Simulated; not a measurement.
Trial structure: Al(Me)3(OH2) (intended: bonds 3 Al–C, 1 Al–O, 9 C–H, 2 H–O), torsions set: C2-Al1-C6-H7 = 180 deg, C2-Al1-C10-H11 = 90 deg.

```xyz
16

Al     0.1138    -0.1251    -0.1070
C      1.1070     1.3865    -0.9861
H      1.8323     1.0040    -1.7089
H      1.6912     1.9961    -0.2873
H      0.4733     2.0831    -1.5458
C      1.0966    -1.1162     1.3408
H      0.5252    -1.9323     1.7967
H      1.3612    -0.4494     2.1655
H      2.0386    -1.5561     1.0004
C     -1.3378    -1.0562    -1.1400
H     -0.9840    -1.9121    -1.7262
H     -1.8824    -0.4088    -1.8344
H     -2.0975    -1.4605    -0.4664
O     -1.1060     0.9313     1.0126
H     -2.0550     1.0030     0.8853
H     -0.7768     1.6132     1.6005
```
Charge 0, spin multiplicity 1.

Question: Describe the outcome of relaxing it with PBE0/def2-TZVP, restricted.

Answer: After 18 energy evaluations the energy has fallen by 0.109 eV and the intended bonds are there. The end point (Cs): minimum. The set torsions now read 165, 80°.

Final geometry:
```xyz
16

Al     0.1313    -0.1264    -0.0284
C      1.0770     1.3902    -0.8831
H      1.8488     1.0236    -1.5697
H      1.6010     2.0301    -0.1625
H      0.4218     2.0339    -1.4819
C      1.1124    -1.1890     1.3073
H      0.4498    -1.8212     1.9077
H      1.6845    -0.5642     2.0014
H      1.8323    -1.8602     0.8251
C     -1.2939    -1.0295    -1.0668
H     -0.8587    -1.7390    -1.7799
H     -1.9061    -0.3413    -1.6618
H     -1.9736    -1.6190    -0.4393
O     -1.1251     1.0151     1.1398
H     -2.0434     0.8453     0.9017
H     -0.9583     1.9523     0.9898
```

Bonds are judged by distance (1.2 times the sum of covalent radii, 1.32 for bridging hydrogen, 1.5 where pieces are held stiffly; atoms across a flat four-ring of two O, N, S or halogen bridges, and doubly bridged s-block atoms, are not joined).

The first relaxation and Hessian took around 19 core-minutes (rough).
